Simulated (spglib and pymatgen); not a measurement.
```cif
data_Gd4Mn2Ni2O12
_chemical_formula_sum 'Gd4 Mn2 Ni2 O12'
_space_group_name_H-M_alt 'P21/c'
_space_group_IT_number 14
_space_group_name_Hall '-P 2ybc'
_cell_length_a 5.34113
_cell_length_b 5.65200
_cell_length_c 9.28341
_cell_angle_alpha 90.000
_cell_angle_beta 124.678
_cell_angle_gamma 90.000
loop_
_space_group_symop_operation_xyz
  'x, y, z'
  '-x, -y, -z'
  '-x, y+1/2, -z+1/2'
  'x, -y+1/2, z+1/2'
loop_
_atom_site_label
_atom_site_type_symbol
_atom_site_symmetry_multiplicity
_atom_site_Wyckoff_symbol
_atom_site_fract_x
_atom_site_fract_y
_atom_site_fract_z
_atom_site_occupancy
Gd1 Gd 4 e 0.72930 0.06565 0.24788 1
Mn1 Mn 2 a 0.00000 0.00000 0.00000 1
Ni1 Ni 2 d 0.50000 0.00000 0.50000 1
O1 O 4 e 0.13588 0.96275 0.24043 1
O2 O 4 e 0.24319 0.28738 0.05811 1
O3 O 4 e 0.34324 0.81101 0.04926 1
```

Problem. How many optical modes are there at Γ, of which symmetry, and which show in IR and Raman spectra?

Solution. Point group 2/m, 20 atoms in the primitive cell, 60 modes. Γ = 12Ag + 12Bg + 18Au + 18Bu. Acoustic: Au + 2Bu. IR active: 17Au + 16Bu. Raman active: 12Ag + 12Bg. Silent: none. (Labels as in phonopy's character tables, standard setting.)

Coordinates from mp-1212655 of the Materials Project (computed, not measured). By spglib and pymatgen, symprec 0.01 Å.
